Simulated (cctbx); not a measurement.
**What is wrong with this refinement?**

Cell a = 17.0300 Å, b = 8.6580 Å, c = 4.2910 Å, α = 90.00°, β = 104.33°, γ = 90.00°; space group C2/m (no. 12). The compound is DyGe2Os.

Simulated single-crystal data (cctbx): Mo Kα, λ = 0.71073 Å, to d = 0.8 Å, 80 % of the full sphere, strongest reflection 5000 counts, noise from counting, a 1.5 % proportional error and a noise floor of 2 counts (s.d.); no absorption, and some extinction, which the refinements don't model.

An anisotropic refinement with weights 1/σ² prints:

```text
Rint 0.039, 665 unique reflections to 0.80 A
cycle     R1     wR2    GooF  max shift (A)
   1  0.1776  0.3428   7.174   0.01659
   2  0.1748  0.3332   6.974   0.00015
final R1 0.1748 wR2 0.3332 GooF 6.974  parameters 35  data/parameter 19.0
atom        x        y        z      Ueq    occ   su(xyz)  su(Uiso or U11)
Os1    0.85295  0.74416  0.36402   0.0038  1.000  0.00071  0.0015
Dy1    0.79372  0.50000  0.78753   0.0055  1.000  0.00128  0.0027
Dy2    0.00000  0.26209  0.00000   0.0067  1.000  0.00063  0.0025
Ge1    0.79311  0.85157  0.79366   0.0045  1.000  0.00191  0.0037  NPD
Ge2    0.93147  0.00000  0.44216   0.0041  1.000  0.00281  0.0055
difference map: max 97.78 min -14.26 rms 3.61
Q1    0.0729  0.5000  0.5842    4  101.10  2.44 A from Os1
Q2    0.2049  0.5000  0.1972    4   17.76  0.06 A from Dy1
Q3    0.1460  0.2599  0.6235    8   16.65  0.06 A from Os1
Q4    0.0667  0.0000  0.5737    4   12.53  0.08 A from Ge2
Q5    0.0000  0.2985  0.0000    4   10.46  0.31 A from Dy2
Q6    0.1432  0.5000  0.5805    4    9.47  2.12 A from Dy1
```

Q: Accept it or mend it, and why?

Mend it. The fault: an atom left out, Ge at (0.5732, 0, 0.5833). Against the right model at the same level, R1 goes from 0.0203 to 0.1748 and GooF from 0.92 to 6.97, the top difference peak, 101.1 e/Å³, lies 2.44 Å from Os1 and Ge1 goes non-positive-definite. Q1 is the missing atom. With scattering power missing, scale and phases suffer, so peaks may also grow on the heavy atoms.

The compound is DyGe2Os. The right model at the same level gives:

```text
Rint 0.039, 665 unique reflections to 0.80 A
cycle     R1     wR2    GooF  max shift (A)
   1  0.0272  0.0572   1.202   0.00182
   2  0.0203  0.0437   0.918   0.00000
final R1 0.0203 wR2 0.0437 GooF 0.918  parameters 41  data/parameter 16.2
atom        x        y        z      Ueq    occ   su(xyz)  su(Uiso or U11)
Os1    0.85304  0.74402  0.36449   0.0040  1.000  0.00010  0.0002
Dy1    0.79382  0.50000  0.78767   0.0036  1.000  0.00017  0.0003
Dy2    0.00000  0.26324  0.00000   0.0075  1.000  0.00009  0.0003
Ge1    0.79348  0.85087  0.79322   0.0075  1.000  0.00029  0.0005
Ge2    0.57317  0.00000  0.58363   0.0101  1.000  0.00041  0.0009
Ge3    0.93249  0.00000  0.44484   0.0064  1.000  0.00039  0.0008
difference map: max 2.24 min -2.08 rms 0.54
Q1    0.1165  0.0000  0.4819    4    2.38  0.96 A from Ge3
Q2    0.0074  0.5000  0.2507    4    2.32  1.58 A from Ge2
Q3    0.1833  0.2465  0.9529    8    1.87  1.35 A from Os1
Q4    0.2089  0.0000  0.9623    4    1.84  1.67 A from Ge1
Q5    0.1429  0.5000  0.5837    4    1.76  1.19 A from Ge2
Q6    0.1306  0.3435  0.6793    8    1.76  0.84 A from Os1
```

Isotropic U is held between 0.0001 and 1 Å² by the program, and listed peak heights are interpolated, so they can pass the grid's maximum.

The model is made up (kin elements in a known structure type, no relaxation), so it says nothing on whether the phase exists.

Run times and hardware (cctbx, DyGe2Os), all on 1 thread of Arm Neoverse V2, shared host:

| run | wall time |
| --- | --- |
| refinement | 0.35 s |
| refinement (altered settings) | 0.38 s |

[Middle refinement cycles are left out of these outputs.]

[Logs are printed without paths, hosts, clocks, repeated set-up lines and the standing remarks that a program may print on its own settings, such as how far it seeks lower states.]
